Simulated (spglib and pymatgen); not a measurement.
Space group I4/mcm (No. 140); a = b = 8.7705 Å, c = 16.5233 Å, α = β = γ = 90.00°

```csv
atom,site,symmetry,x,y,z
Sr,16l,..m,0.1765,0.3235,0.1448
Sr,4c,4/m..,0.0000,0.0000,0.0000
In,8h,m.2m,0.3865,0.1135,0.0000
In,4a,422,0.0000,0.0000,0.2500
```

### Question
Which lines does a powder of this crystal give with Ag Kα radiation (λ = 0.560885 Å)?

### Answer
Simulated powder pattern, Ag Kα, λ = 0.560885 Å (kinematic, ideal powder, no thermal factors, no anomalous dispersion; the 30 strongest lines at most, above 1 %, up to 2θ = 30°):

| 2θ (°) | I/Imax (%) | hkl |
|---|---|---|
| 3.89 | 10 | (002) |
| 6.48 | 20 | (112) |
| 9.36 | 7.2 | (114) |
| 10.07 | 100 | (213) |
| 10.38 | 18 | (220) |
| 10.70 | 53 | (204) |
| 11.61 | 50 | (310) |
| 11.69 | 12 | (006) |
| 12.74 | 14 | (215) |
| 12.79 | 8.2 | (116) |
| 13.38 | 17 | (321) |
| 13.99 | 8.0 | (314) |
| 15.21 | 6.1 | (402) |
| 15.28 | 12 | (411) |
| 15.61 | 11 | (008) |
| 16.25 | 11 | (413) |
| 16.46 | 6.7 | (325)+(118) |
| 17.45 | 15 | (334) |
| 18.82 | 6.5 | (406) |
| 19.06 | 7.5 | (327) |
| 19.42 | 6.4 | (219) |
| 19.49 | 17 | (318) |
| 19.53 | 6.2 | (336) |
| 20.35 | 22 | (514) |
| 20.45 | 12 | (417) |
| 20.69 | 7.0 | (523) |
| 22.28 | 6.1 | (444) |
| 23.06 | 9.1 | (2 1 11) |
| 24.63 | 7.6 | (624) |
| 27.00 | 6.6 | (721) |

The structure is the DFT-relaxed one (GGA, GGA+U or r2SCAN) of Materials Project entry mp-570362. Analysis: spglib and pymatgen, 0.01 Å.
